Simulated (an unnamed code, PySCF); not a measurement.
FH2SbTe2, SMILES [F][Sb]([TeH])[TeH].

Geometry optimised at B3LYP-D3(BJ)/def2-SVP. The def2 effective core potentials stand for the cores of Sb, Te; spin–orbit coupling is left out.

Vertical ionisation energy (IE) and electron affinity (EA) in eV. Rows of orbital energies are one-electron estimates. Where ΔSCF, EOM or ADC give a negative EA the extra electron is unbound and the value depends on the basis.

```json
[
 {"level": "−ε(HOMO), −ε(LUMO), HF/def2-TZVP (PySCF)", "IE": "8.88", "EA": "-0.73"},
 {"level": "−ε(HOMO), −ε(LUMO), PBE/def2-TZVP (PySCF)", "IE": "___", "EA": "___"},
 {"level": "ΔSCF, PBE0/def2-SVPD (unnamed code), final states of multiplicity 2 and 2", "IE": "8.36", "EA": "0.66"},
 {"level": "ΔSCF, PBE/def2-SVPD (unnamed code), final states of multiplicity 2 and 2", "IE": "8.07", "EA": "0.62"}
]
```

Question: Fill in the missing entries. (An estimate is asked for; the answer gives what the named calculation found.)

Answer: 
- −ε(HOMO), −ε(LUMO), PBE/def2-TZVP (PySCF), IE: 5.66
- −ε(HOMO), −ε(LUMO), PBE/def2-TZVP (PySCF), EA: 2.66

Question: What vertical singlet–triplet gap does ΔSCF give with PBE0/def2-SVPD (unnamed code) and with PBE/def2-SVPD (unnamed code)? (An estimate is asked for; the answer gives what the named calculation found.)

Answer: 3.07 and 2.99 eV (triplet above singlet where positive).
